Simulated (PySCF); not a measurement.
One ligand Y is varied and pulled off as a radical: Ti(OCH3)3–Y. Isolated molecules, 0 K electronic values unless said otherwise. One relaxed conformer stands for each flexible species; it need not be the lowest. Multiplicities are imposed; where one is given, others were not computed. Strings in code marks are SMILES.

Calculation: TPSSh-D3(BJ)/def2-TZVP // TPSS-D3(BJ)/def2-SVP (PySCF). 

```csv
species,highest occupied spin orbital (eV)
Y = Cl,–
Y = F ([Ti(OCH3)3(F)]),–
Y = SH ([Ti(OCH3)3(SH)]),–
free radical OH,-8.07
free radical NH2 (`[NH2]`),[?]
free radical CH3,-6.06
free radical N(CH3)2 (`C[N]C`),-6.41
free radical SH,-6.75
```

Fill in the missing entries.


- free radical NH2 (`[NH2]`), highest occupied spin orbital (eV): -7.95
